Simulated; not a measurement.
A run for the program: R-PBE0/def2-TZVPP on C5H12 (SMILES CCC(C)C), a point of a torsion scan.

Input for the program:
```yaml
crystal:
  periodic: [false, false, false]
  atoms:
    - {symbol: C, position_ang: [1.63230731, 0.82391017, 0.09495285]}
    - {symbol: C, position_ang: [0.69530597, 0.20424383, 1.12553941]}
    - {symbol: C, position_ang: [-0.58608868, -0.38556314, 0.52554658]}
    - {symbol: C, position_ang: [-1.45080055, -0.97426205, 1.63934388]}
    - {symbol: C, position_ang: [-0.28648298, -1.46395464, -0.51367981]}
    - {symbol: H, position_ang: [2.45655189, 1.32862553, 0.59452607]}
    - {symbol: H, position_ang: [2.05041622, 0.06631727, -0.56205473]}
    - {symbol: H, position_ang: [1.10227314, 1.55507578, -0.51234046]}
    - {symbol: H, position_ang: [0.41476230, 0.96903018, 1.85390929]}
    - {symbol: H, position_ang: [1.22828944, -0.58306007, 1.66475211]}
    - {symbol: H, position_ang: [-1.14421959, 0.42201496, 0.03797206]}
    - {symbol: H, position_ang: [-0.92932421, -1.79472807, 2.12789350]}
    - {symbol: H, position_ang: [-2.38755055, -1.35443404, 1.23797263]}
    - {symbol: H, position_ang: [-1.68104540, -0.22024189, 2.38925283]}
    - {symbol: H, position_ang: [0.34543759, -2.23851731, -0.08353697]}
    - {symbol: H, position_ang: [0.21719224, -1.04644444, -1.38104520]}
    - {symbol: H, position_ang: [-1.21149070, -1.92614888, -0.85196132]}
basis:
  gaussian:
    orbitals: def2-TZVPP
hamiltonian:
  xc: {name: PBE0}
scf: {lower_state_search: off}
```

Output:

```
WARN dft: RAYON_NUM_THREADS=2 ignored (pool sized by the plan → 2); use --threads N
Functional definition: PBE0
these checks for a lower state are left out or cut short: stability, starts, cluster_reference, orbital_swaps, neighbouring_geometries, increment
integrals: 0.28 GiB planned
1608 factors; their error is unknown
mean field: 2.66 GiB planned
mean field evaluation 1: about -5363.1613 eV, gradient 7.6e1 eV
mean field evaluation 2: about -5356.2958 eV, gradient 9.0e1 eV
mean field evaluation 4: about -5376.6328 eV, gradient 4.2e0 eV
mean field evaluation 8: about -5376.6722 eV, gradient 3.5e-2 eV
mean field evaluation 16: about -5376.6444 eV, gradient 5.3e-5 eV
mean field -5376.64440417 eV, -197.5880374327 hartree, gradient 8.5e-7 eV, S^2 0.000000; 0 other end points of the search recorded, 0 dependent functions left out
reference -5376.64444098 eV, -197.5880387856 hartree; 21, 21 occupied and 302, 302 virtual orbitals, 1608 factors
Total energy: -5376.64444098 eV, -197.5880387856 hartree
Checks for a lower state left out: stability, starts, cluster_reference, orbital_swaps, neighbouring_geometries, increment
```

The calculation finished and met its thresholds.

Cost: around 11 core-seconds (rough).
